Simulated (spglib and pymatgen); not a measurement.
# CaPH$_{4}$O$_{6}$: one structure

```
CELL_PARAMETERS angstrom
      3.25549    -7.52160     0.00000
      3.25549     7.52160     0.00000
     -2.51373     0.00000     5.25068
ATOMIC_POSITIONS crystal
  Ca 0.16754 0.83246 0.25000
  Ca 0.83246 0.16754 0.75000
  H  0.26515 0.25617 0.58190
  H  0.73485 0.74383 0.41810
  H  0.74383 0.73485 0.91810
  H  0.25617 0.26515 0.08190
  H  0.35014 0.17820 0.75754
  H  0.64986 0.82180 0.24246
  H  0.82180 0.64986 0.74246
  H  0.17820 0.35014 0.25754
  P  0.67121 0.32879 0.25000
  P  0.32879 0.67121 0.75000
  O  0.81651 0.59091 0.42395
  O  0.18349 0.40909 0.57605
  O  0.40909 0.18349 0.07605
  O  0.59091 0.81651 0.92395
  O  0.81738 0.35390 0.09394
  O  0.18262 0.64610 0.90606
  O  0.64610 0.18262 0.40606
  O  0.35390 0.81738 0.59394
  O  0.29340 0.15628 0.57979
  O  0.70660 0.84372 0.42021
  O  0.84372 0.70660 0.92021
  O  0.15628 0.29340 0.07979
```

Q: Give the reciprocal lattice vectors (with 2π) and the volume of the Brillouin zone.

A: rows in 1/Å:
```
 0.9650  -0.4177   0.4620
 0.9650   0.4177   0.4620
 0.0000   0.0000   1.1966
```

Zone volume 0.9646 Å⁻³.

Q: Reduce the Γ-centred 8×8×8 Monkhorst–Pack mesh by symmetry and time reversal: how many points are left?

A: 150 of 512.

Structure: Materials Project mp-632758, relaxed with DFT. By spglib and pymatgen, symprec 0.01 Å.
